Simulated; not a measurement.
AlClF, SMILES `[F][Al-][Cl]` (lower singlet) (charge -1, multiplicity 1). This singlet lies 1.95 eV below the relaxed triplet at the level frozen-core CCSD(T)/aug-cc-pVTZ // PBE0-D3(BJ)/def2-TZVPD.

Calculation: frozen-core CCSD(T)/aug-cc-pV5Z // PBE0-D3(BJ)/def2-TZVPD run with an electronic-structure code.

Input for the program:
```yaml
crystal:
  periodic: [false, false, false]
  atoms:
    - { symbol: F, position_ang: [-1.407411, -0.457164, 0.000006] }
    - { symbol: Al, position_ang: [-0.279011, 0.83486, 0.0] }
    - { symbol: Cl, position_ang: [1.686421, -0.377696, -0.000005] }
basis:
  gaussian: { orbitals: aug-cc-pV5Z }
correlation:
  method: ccsd_t
total_charge: -1
```

Output:

```
Functional definition: HF
2494 factors; integrals over basis functions are off by at most 5.8e-4 eV
mean field evaluation 1: about -21798.9107 eV, gradient 1.0e1 eV
mean field evaluation 2: about -21798.9354 eV, gradient 1.0e1 eV
mean field evaluation 4: about -21799.3492 eV, gradient 1.3e0 eV
mean field evaluation 8: about -21799.3589 eV, gradient 1.8e-4 eV
mean field evaluation 16: about -21799.3211 eV, gradient 1.3e0 eV
mean field -21799.35893402 eV, -801.1116646890 hartree, gradient 1.6e-6 eV, S^2 0.000000; 0 other end points of the search recorded, 0 dependent functions left out; unrestricted orbitals would lower it
11 core orbitals not correlated
reference -21799.35893402 eV, -801.1116646890 hartree; 9, 9 occupied and 369, 369 virtual orbitals, 2494 factors
second order -16.25467228 eV of doubles, -0.00000000 eV of singles
cycle   1  -16.15969611 eV  change    9.5e-2 eV  update   9.0e-2
cycle   2  -16.50246601 eV  change   -3.4e-1 eV  update   3.4e-2
cycle   3  -16.60702257 eV  change   -1.0e-1 eV  update   1.9e-2
cycle   4  -16.58623610 eV  change    2.1e-2 eV  update   5.5e-3
cycle   5  -16.58041649 eV  change    5.8e-3 eV  update   2.4e-3
cycle   6  -16.58239849 eV  change   -2.0e-3 eV  update   9.7e-4
cycle   7  -16.58244365 eV  change   -4.5e-5 eV  update   3.7e-4
cycle   8  -16.58220128 eV  change    2.4e-4 eV  update   1.4e-4
cycle   9  -16.58219258 eV  change    8.7e-6 eV  update   5.2e-5
cycle  10  -16.58225224 eV  change   -6.0e-5 eV  update   1.9e-5
cycle  11  -16.58221982 eV  change    3.2e-5 eV  update   8.2e-6
cycle  12  -16.58221950 eV  change    3.2e-7 eV  update   2.6e-6
perturbative correction -0.69120588 eV, -0.0254013476 hartree
Total energy: -21816.63235940 eV, -801.7464513634 hartree
```
